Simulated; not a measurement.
C2H6Si, SMILES `C[C][SiH3]` (excited singlet) (charge 0, multiplicity 1). This singlet is an excited state, 0.64 eV above the relaxed triplet at the level frozen-core CCSD(T)/cc-pVTZ // B3LYP-D3(BJ)/def2-TZVP.

Z-matrix (Å, degrees):
```
C
C 1 1.4434
H 2 1.0938 1 116.42
H 2 1.1001 3 111.76 1 145.22
H 2 1.1218 3 104.91 4 114.01
Si 1 1.8665 2 119.99 3 161.48
H 6 1.4806 1 109.40 2 134.18
H 6 1.4876 7 109.65 1 -109.70
H 6 1.4945 7 108.86 8 -118.69
```
Charge 0, multiplicity 1.

Frozen-core energies in 6-31g from the program at a geometry from B3LYP-D3(BJ)/def2-TZVP; the HF reference has <S^2> = 0.00 (restricted, and unstable towards unrestricted orbitals) and the T1 diagnostic is 0.013.

```json
[
 {"level": "HF", "energy (Ha)": "-367.91197", "difference from CCSDT(Q) (mHa)": "267.39"},
 {"level": "MP2", "energy (Ha)": "-368.12505", "difference from CCSDT(Q) (mHa)": "54.32"},
 {"level": "CCSD", "energy (Ha)": "-368.17141", "difference from CCSDT(Q) (mHa)": "7.95"},
 {"level": "CCSD(T)", "energy (Ha)": "-368.17786", "difference from CCSDT(Q) (mHa)": "1.50"},
 {"level": "CCSDT", "energy (Ha)": "-368.17900", "difference from CCSDT(Q) (mHa)": "0.36"},
 {"level": "CCSDT(Q)", "energy (Ha)": "-368.17937", "difference from CCSDT(Q) (mHa)": "0.00"}
]
```
